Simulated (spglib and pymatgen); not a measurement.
```cif
data_La2Os4Si4
_chemical_formula_sum 'La2 Si4 Os4'
_space_group_name_H-M_alt 'I4/mmm'
_space_group_IT_number 139
_space_group_name_Hall '-I 4 2'
_cell_length_a 4.23280
_cell_length_b 4.23280
_cell_length_c 10.02114
_cell_angle_alpha 90.000
_cell_angle_beta 90.000
_cell_angle_gamma 90.000
loop_
_atom_site_label
_atom_site_type_symbol
_atom_site_symmetry_multiplicity
_atom_site_Wyckoff_symbol
_atom_site_fract_x
_atom_site_fract_y
_atom_site_fract_z
_atom_site_occupancy
La1 La 2 a 0.00000 0.00000 0.00000 1
Si1 Si 4 e 0.00000 0.00000 0.36156 1
Os1 Os 4 d 0.00000 0.50000 0.25000 1
```

**Question.** What layers does a cut along (001) meet, and what is the surface unit cell?

**Answer.** Surface mesh 4.233 Å × 4.233 Å, angle 90.0°, area 17.92 Å². The stacking repeats (up to a lateral shift) every 5.011 Å. Layers (atoms within 0.1 Å grouped), per mesh:

| layer | height (Å) | atoms | gap to next (Å) |
|---|---|---|---|
| 1 | 0.00 | La | 1.39 |
| 2 | 1.39 | Si | 1.12 |
| 3 | 2.51 | Os2 | 1.12 |
| 4 | 3.62 | Si | 1.39 |

The structure is the DFT-relaxed one (GGA, GGA+U or r2SCAN) of Materials Project entry mp-567203. Worked out with spglib and pymatgen to 0.01 Å.
